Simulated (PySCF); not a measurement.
Gas-phase reaction: BBr₃ + 6 F = 3 BrF + BF₃

Computed with PySCF and rigid-rotor harmonic-oscillator thermochemistry at 1 bar. † marks an energy on the PBE0/def2-TZVP geometry and frequencies; other levels use their own. CCSD(T) freezes the core. 6-31G* has spherical d functions here. Open shells (unrestricted): F (multiplicity 2); the rest are closed-shell singlets. Spin-orbit splitting is ignored; it lowers the true energy and changes the entropy of F. B3LYP is the form with VWN-RPA correlation. Br: all electrons, no relativistic terms. CCSD(T) isn't extrapolated to the basis-set limit.

```csv
level,"ΔH°(298 K), kJ"
B3LYP/6-31G*,-1573
BLYP/def2-TZVP†,-1681
CCSD(T)/def2-TZVPP†,(withheld)
PBE0/def2-SVP†,(withheld)
ωB97M-V/def2-TZVP†,-1572
ωB97X-V/def2-TZVP†,(withheld)
```

Task: Complete the blanks.

Result: 
- CCSD(T)/def2-TZVPP†, ΔH°(298 K), kJ: -1496
- PBE0/def2-SVP†, ΔH°(298 K), kJ: -1487
- ωB97X-V/def2-TZVP†, ΔH°(298 K), kJ: -1561
